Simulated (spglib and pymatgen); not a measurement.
Space group Pmmm (No. 47); a = 3.937 Å, b = 5.259 Å, c = 8.940 Å, α = 90.00°, β = 90.00°, γ = 90.00°

| atom | site | symmetry | x | y | z |
|---|---|---|---|---|---|
| Eu | 1e | mmm | 0.0000 | 0.5000 | 0.0000 |
| Eu | 1c | mmm | 0.0000 | 0.0000 | 0.5000 |
| Zn | 1b | mmm | 0.5000 | 0.0000 | 0.0000 |
| Zn | 4v | m.. | 0.5000 | 0.2527 | 0.2571 |
| Ni | 2r | mm2 | 0.0000 | 0.5000 | 0.3422 |
| Ni | 2q | mm2 | 0.0000 | 0.0000 | 0.1663 |
| Ni | 1h | mmm | 0.5000 | 0.5000 | 0.5000 |

All Eu atoms are moved by 0.15 Å along [110], the rest is kept.

**Question.** What space group results, and how do the sites split?

**Answer.** Monoclinic, point group m (order 2, from 8), Pearson symbol mP12. Geometry alone; nothing is said of energy. Sites in one of the equivalent settings:

Space group Pm (No. 6); a = 3.9372 Å, b = 8.9395 Å, c = 5.2586 Å, α = 90.00°, β = 90.00°, γ = 90.00°

```json
[
 {"atom": "Eu", "site": "1a", "symmetry": "m", "x": "0.0228", "y": "0.0000", "z": "0.5228"},
 {"atom": "Eu", "site": "1b", "symmetry": "m", "x": "0.0228", "y": "0.5000", "z": "0.0228"},
 {"atom": "Zn", "site": "1a", "symmetry": "m", "x": "0.5000", "y": "0.0000", "z": "0.0000"},
 {"atom": "Zn", "site": "2c", "symmetry": "1", "x": "0.5000", "y": "0.2571", "z": "0.7473"},
 {"atom": "Zn", "site": "2c", "symmetry": "1", "x": "0.5000", "y": "0.2571", "z": "0.2527"},
 {"atom": "Ni", "site": "2c", "symmetry": "1", "x": "0.0000", "y": "0.3422", "z": "0.5000"},
 {"atom": "Ni", "site": "2c", "symmetry": "1", "x": "0.0000", "y": "0.1663", "z": "0.0000"},
 {"atom": "Ni", "site": "1b", "symmetry": "m", "x": "0.5000", "y": "0.5000", "z": "0.5000"}
]
```

The structure is the DFT-relaxed one (GGA, GGA+U or r2SCAN) of Materials Project entry mp-1225527. (spglib and pymatgen; tolerance 0.01 Å.)
